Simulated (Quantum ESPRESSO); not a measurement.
Short convergence ladders for C (Fd-3m, 2 atoms in the cell)

```xyz
2
Lattice="-1.7924 0.0000 1.7924 0.0000 1.7924 1.7924 -1.7924 1.7924 0.0000" Properties=species:S:1:pos:R:3 pbc="T T T"
C      0.0000     0.0000     0.0000
C     -0.8962     0.8962     0.8962
```

Base method: PBE, SSSP 1.1.2 efficiency (PBE) pseudopotentials (plane waves; Quantum ESPRESSO 7.5).

Base settings: ecutwfc = 45 Ry; ecutrho = 360 Ry; occupations = smearing; smearing = fermi-dirac; degauss = 0.000734986 Ry; potentials = {C: C.pbe-n-kjpaw_psl.1.0.0.UPF}; K_POINTS = automatic 12 12 12 0 0 0; conv_thr = 1e-11 Ry; mixing_beta = 0.7.

The count of work is k-points × plane waves × bands × iterations; it is no time. 

**Zone-centre phonons against the mesh**

In this ladder: occupations = fixed; smearing = default; degauss = default; nbnd = 10; ph.x.tr2_ph = 1e-14; ph.x.fildyn = dyn.G; ph.x.epsil = true; dynmat.x.fildyn = dyn.G; dynmat.x.asr = crystal.

Frequencies are those of the unrelaxed cell, without the LO-TO term of polar crystals.

Only quantities that move along the ladder and can be compared are tabulated.

```tsv
K_POINTS	highest zone-centre frequency (cm⁻¹)	mean ε∞
automatic 4 4 4 0 0 0	1302.9	7.408
automatic 5 5 5 0 0 0	1284.0	6.535
automatic 6 6 6 0 0 0	1278.1	6.155
automatic 10 10 10 0 0 0	1275.3	5.866
automatic 15 15 15 0 0 0	1275.3	5.856
automatic 23 23 23 0 0 0	1275.3	5.855
automatic 29 29 29 0 0 0	1275.3	5.855
```

Coarsest K_POINTS that holds the mean ε∞ within 0.5 of the last step, with all finer ones: automatic 6 6 6 0 0 0; the step before is off by 0.68.

Coarsest K_POINTS that holds the highest zone-centre frequency within 10 cm⁻¹ of the last step, with all finer ones: automatic 5 5 5 0 0 0; the step before is off by 28 cm⁻¹.

**The size of the supercell around a displaced atom**

On C (Fd-3m, 4 atoms in the cell), and larger cells.

Steps: 2 x 1 x 1 supercell, one C atom moved by 0.02 angstrom along z; 2 x 2 x 1 supercell, one C atom moved by 0.02 angstrom along z; and so on, with the mesh thinned in proportion.

Only quantities that move along the ladder and can be compared are tabulated.

| atoms | largest change of a force by the displacement (eV/Å) | count of work / last |
|---|---|---|
| 4 | 0.8031 | 0.10 |
| 8 | 0.9258 | 0.13 |
| 16 | 0.8673 | 0.36 |
| 24 | 0.8640 | 1.0 |
| 36 | 0.8676 | 1.0 |

Smallest size that holds the largest change of a force by the displacement within 0.005 eV/Å: not settled: the last two steps still differ by 0.0036 eV/Å, over half the tolerance, so the ladder does not show it.

On the base run: the starting cell has typed, rounded lattice constants, without a prior relaxation at this level. Its lattice was rescaled by up to half a per cent. In the base run, with a pressure of about -4 GPa the cell is away from its equilibrium volume at this level.
